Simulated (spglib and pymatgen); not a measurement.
```cif
data_Cr4F24Na4
_chemical_formula_sum 'Na4 Cr4 F24'
_space_group_name_H-M_alt 'Pnma'
_space_group_IT_number 62
_space_group_name_Hall '-P 2ac 2n'
_cell_length_a 9.33492
_cell_length_b 5.80408
_cell_length_c 7.56544
_cell_angle_alpha 90.000
_cell_angle_beta 90.000
_cell_angle_gamma 90.000
loop_
_atom_site_label
_atom_site_type_symbol
_atom_site_symmetry_multiplicity
_atom_site_Wyckoff_symbol
_atom_site_fract_x
_atom_site_fract_y
_atom_site_fract_z
_atom_site_occupancy
Na1 Na 4 c 0.00154 0.25000 0.33490 1
Cr1 Cr 4 c 0.22894 0.25000 0.88445 1
F1 F 8 d 0.14167 0.53471 0.45140 1
F2 F 4 c 0.19514 0.75000 0.17690 1
F3 F 8 d 0.10527 0.03149 0.82706 1
F4 F 4 c 0.16338 0.25000 0.10338 1
```

Problem. Do the factor-group analysis of the Γ-point phonons.

Solution. Point group mmm, 32 atoms in the primitive cell, 96 modes. Γ = 14Ag + 10B1g + 14B2g + 10B3g + 10Au + 14B1u + 10B2u + 14B3u. Acoustic: B1u + B2u + B3u. IR active: 13B1u + 9B2u + 13B3u. Raman active: 14Ag + 10B1g + 14B2g + 10B3g. Silent: 10Au. (Labels as in phonopy's character tables, standard setting.)

The structure is the DFT-relaxed one (GGA, GGA+U or r2SCAN) of Materials Project entry mp-646192. Worked out with spglib and pymatgen to 0.01 Å.
